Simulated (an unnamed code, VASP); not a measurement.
# Cross-check of F between VASP and the unnamed code, part 2 of 2

One calculation is typed for both programs; each brings its own data sets and cutoff. How far apart do they land?  The structure shown is the end of the VASP relaxation below.

VASP 6.6.1 and the unnamed code.

So far: VASP: relaxation, PBEsol; the unnamed code: single point, PBEsol; Side by side; Looking for the cause; VASP: relaxation, r2SCAN; the unnamed code: single point, r2SCAN.

## (8) Comparison

What differs besides the data sets and the points named for the pairs above, as far as they apply: VASP keeps PBE cores, the unnamed code makes them for the functional; the cutoff is 500 eV in the unnamed code and 520 eV in VASP. Total energies have different zeros and are not compared.

Both answers:

```
              quantity  unnamed  VASP  difference
gap on the k mesh (eV)   4.566  4.482      +0.083
```

At this near-relaxed geometry the largest component of a force difference is 545 meV/Å.

## (9) What moves the difference

The difference is large enough to ask for its cause, so further runs change the set-up of one program at a time, as the table lists.

```
                               run  r.m.s. force difference (meV/Å)
                          as above                              315
cores kept as stored, as VASP does                              316
```

## (10) VASP: relaxation, PBE

This run makes the geometry at which the two programs are then compared.

INCAR reads:

```
SYSTEM = F
PREC = Accurate
ENCUT = 520
EDIFF = 1E-07
NELM = 100
ISMEAR = 0
SIGMA = 0.01
LREAL = .FALSE.
ALGO = Normal
GGA = PE
NBANDS = 13
LORBIT = 11
LWAVE = .FALSE.
LCHARG = .FALSE.
NCORE = 4
IBRION = 2
NSW = 50
ISIF = 2
EDIFFG = -0.005
LASPH = .TRUE.
ISYM = 0
```

POSCAR reads:

```
F
1.0
   12.0000000000      0.0000000000      0.0000000000
    0.0000000000     12.5000000000      0.0000000000
    0.0000000000      0.0000000000     13.0000000000
F
2
Direct
    0.5000000000      0.5000000000      0.4457692308
    0.5000000000      0.5000000000      0.5542307692
```

KPOINTS reads:

```
Automatic mesh
0
Gamma
1 1 1
0 0 0
```

The projector-augmented-wave data sets are F (PBE family, release 64).

The run is started by

```bash
$ mpirun -np 4 vasp_std
```

Numbers of over 12 decimals in the logs are rounded to 6 here.

Log:

```text
[banner, memory and clock lines left out]
running    4 mpi-ranks, on    1 nodes
[...]
LDA part: xc-table for (Slater+PW92), standard interpolation
 POSCAR, INCAR and KPOINTS ok, starting setup
[...]
entering main loop
       N       E                     dE             d eps       ncg     rms          rms(c)
DAV:   1     0.117694635479E+03    0.11769E+03   -0.33891E+03    42   0.526E+02
DAV:   2     0.410196420529E+02   -0.76675E+02   -0.76311E+02    34   0.137E+02
DAV:   3     0.163057454887E+01   -0.39389E+02   -0.38675E+02    52   0.512E+01
DAV:   4    -0.429935066887E+01   -0.59299E+01   -0.58799E+01    26   0.260E+01
[...]
DAV:  20    -0.361452063024E+01   -0.36091E-06   -0.11913E-09    28   0.235E-04    0.355E-05
DAV:  21    -0.361452084805E+01   -0.21781E-06   -0.25061E-10    28   0.209E-04    0.277E-05
DAV:  22    -0.361452093110E+01   -0.83051E-07    0.31147E-10    28   0.159E-04
   1 F= -.36145209E+01 E0= -.36145209E+01  d E =-.361452E+01
[...]
DAV:  15    -0.359721112407E+01   -0.12148E-06   -0.18492E-10    18   0.200E-04    0.986E-06
DAV:  16    -0.359721115467E+01   -0.30598E-07    0.10082E-09    28   0.126E-04
   2 F= -.35972112E+01 E0= -.35972112E+01  d E =0.173098E-01
 trial-energy change:    0.017310  1 .order    0.015137   -0.026552    0.056827
 step:   0.2865(harm=  0.3185)  dis= 0.00725  next Energy=    -3.618273 (dE=-0.375E-02)
[...]
N       E                     dE             d eps       ncg     rms          rms(c)
DAV:   1    -0.361287321201E+01   -0.15662E-01   -0.51291E+00    26   0.201E+01    0.736E-01
DAV:   2    -0.361669265864E+01   -0.38194E-02   -0.74494E-02    26   0.251E+00    0.460E-01
DAV:   3    -0.361781084515E+01   -0.11182E-02   -0.25424E-03    36   0.442E-01    0.119E-01
DAV:   4    -0.361811970026E+01   -0.30886E-03   -0.13629E-04    26   0.998E-02    0.341E-02
[...]
DAV:  12    -0.361826124487E+01   -0.23444E-06   -0.65040E-10    23   0.214E-04    0.812E-05
DAV:  13    -0.361826164240E+01   -0.39752E-06   -0.57576E-09    31   0.379E-04    0.417E-05
DAV:  14    -0.361826171624E+01   -0.73848E-07    0.53188E-10    23   0.138E-04
   3 F= -.36182617E+01 E0= -.36182617E+01  d E =-.374079E-02
[...]
reached required accuracy - stopping structural energy minimisation
```

Parts of OUTCAR (step 10):

```text
  Total       -0.1129386     -0.1153685     -0.0936459      0.0000000     -0.0000000     -0.0000000
  in kB       -0.0927937     -0.0947902     -0.0769422      0.0000000     -0.0000000     -0.0000000
  external PRESSURE =      -0.0881754 kB  Pullay stress =       0.0000000 kB

 POSITION                                       TOTAL-FORCE (eV/Angst)
 -----------------------------------------------------------------------------------
      6.00000      6.25000      5.78775        -0.000000      0.000000      0.001052
      6.00000      6.25000      7.21225         0.000000     -0.000000     -0.001052
 -----------------------------------------------------------------------------------
    total drift:                               -0.000000      0.000000     -0.000002

  FREE ENERGIE OF THE ION-ELECTRON SYSTEM (eV)
  ---------------------------------------------------
  free  energy   TOTEN  =        -3.6182617162 eV

  energy  without entropy=       -3.6182617162  energy(sigma->0) =       -3.61826172

[... 3 parts as in an earlier step ...]

[... 1 further part left out ...]
[key lines of the parts left out:]
E-fermi :  -9.3166
```

## (11) the unnamed code: single point, PBE

The same cell, functional, mesh and smearing now go to the unnamed code, which takes its cutoff from its data sets.

The structure compared here is the end of the VASP relaxation.

input.yaml reads:

```yaml
crystal:
  lattice:
    - [12.0, 0.0, 0.0]
    - [0.0, 12.5, 0.0]
    - [0.0, 0.0, 13.0]
  atoms:
    - { symbol: F, position: [0.5, 0.5, 0.4452115] }
    - { symbol: F, position: [0.5, 0.5, 0.5547885] }
hamiltonian:
  xc: pbe
  pseudopotentials: { kind: paw }
kpoints:
  mp_grid: { grid: [1, 1, 1] }
scf:
  occupations: { method: gaussian, width: 0.01 }
  n_extra_bands: 4
output:
  forces: true
  eigenvalues: true
```

The run is started by

```bash
$ dft run input.yaml --threads 2 --pin off --max-ram 4608MiB --backend cpu --events-out ev --progress --plain --runs-dir out
```

Log:

```text
[...]
Crystal: 2 atoms, lattice volume = 1950.000 Å³
Basis set: ecut = 420 eV, 38063 PW (Γ), exchange–correlation on 162×180×180 points (8 copies of the dense FFT grid, shifted against one another)
Bands: 11, of which v1, the nominal top of the filled ones, is band 7 counted from 1 (6 counted from 0)
Symmetry: 8 space group operations
[...]
k-points: 1
[...]
SCF converged after 6 iterations
Free energy (F): -1611.184632 eV
[...]
Internal energy: -1611.184632 eV  (E = F + TS)
E sigma→0 (E₀):  -1611.184632 eV
Fermi energy:    -7.669574 eV
[...]
--- Forces (eV/Å), atoms counted from 1 ---
  atom   1  F      0.00000000     0.00000000     0.35713592
  atom   2  F      0.00000000     0.00000000    -0.35713592
  max |Σ_I F_I| component: 0.00e0 eV/Å
--- Band table (eV) ---
  k-point 0: bands = [... 3 lower, -12.6839, -12.6838, -9.4051, -9.4051, -5.9341, -0.2196, 0.5954, 0.7398]
```

The job ended after 5.4 s (2 threads of Arm Neoverse N1, shared host; peak memory 0.87 GiB).

## (12) Side by side

The two programs side by side:

```
              quantity  unnamed  VASP  difference
gap on the k mesh (eV)   3.471  3.407      +0.064
```

At this near-relaxed geometry the largest component of a force difference is 356 meV/Å.

## (13) Further runs

The difference is large enough to ask for its cause, so further runs change the set-up of one program at a time, as the table lists.

```
                                        run  r.m.s. force difference (meV/Å)
                                   as above                              206
  unnamed's larger PAW set (cutoff 1300 eV)                              235
norm-conserving potentials (cutoff 1320 eV)                              151
```

Wall times of the further runs, in the table's order: the unnamed code 31 s and the unnamed code 28 s, on 2 threads of Arm Neoverse N1, shared host.

## (14) What came out

| Quantity | Value |
| --- | --- |
| r.m.s. force difference (single point, PBEsol) | 238 meV/Å |
| difference in gap on the k mesh (single point, PBEsol) | 0.071 eV |
| r.m.s. force difference (single point, r2SCAN) | 315 meV/Å |
| difference in gap on the k mesh (single point, r2SCAN) | 0.083 eV |
| r.m.s. force difference (single point, PBE) | 206 meV/Å |
| difference in gap on the k mesh (single point, PBE) | 0.064 eV |

The r.m.s. force difference is 315 meV/Å (single point, r2SCAN), beyond the 12 meV/Å picked in this series as the mark of a large difference. For single point, PBEsol: no further run halves the r.m.s. force difference; only the unnamed code's side was varied, and the unnamed code's runs with other potentials lie closer to each other than to VASP, which for this quantity points to VASP's side; this was not tested here. Also far apart in the single point, r2SCAN pair: the difference in gap on the k mesh, 0.083 eV. For single point, r2SCAN: no further run halves the r.m.s. force difference; only the unnamed code's side was varied. For single point, PBE: no further run halves the r.m.s. force difference; only the unnamed code's side was varied, and the unnamed code's runs with other potentials lie closer to each other than to VASP, which for this quantity points to VASP's side; this was not tested here. 6 further runs on this material are not shown. How closely two codes agree says nothing of how well the functional describes the real material.

[Lines on the potential files, build, host, timing and source positions are cut from VASP's logs without a mark.]

[Logs are printed without paths, hosts, clocks, repeated set-up lines and the standing remarks that a program may print on its own settings, such as how far it seeks lower states.]

[Hosts, paths, dates, database ids (printed as entryN), source tags and the programs' standing remarks are cut or masked in the printed files.]
